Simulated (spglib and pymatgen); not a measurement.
RbLuO2 in R-3m

Space group R-3m, hexagonal axes (No. 166); a = b = 3.377 Å, c = 19.423 Å, α = β = 90.00°, γ = 120.00°

```tsv
atom	site	symmetry	x	y	z
Rb	3a	-3m	0.0000	0.0000	0.0000
Lu	3b	-3m	0.0000	0.0000	0.5000
O	6c	3m	0.0000	0.0000	0.2239
```

Problem. Decompose the zone-centre vibrations into irreducible representations and say which are IR or Raman active.

Solution. Point group -3m, 4 atoms in the primitive cell, 12 modes. Γ = A1g + Eg + 3A2u + 3Eu. Acoustic: A2u + Eu. IR active: 2A2u + 2Eu. Raman active: A1g + Eg. Silent: none. (Labels as in phonopy's character tables, standard setting.)

Structure: Materials Project mp-7480, relaxed with DFT. (spglib and pymatgen; tolerance 0.01 Å.)
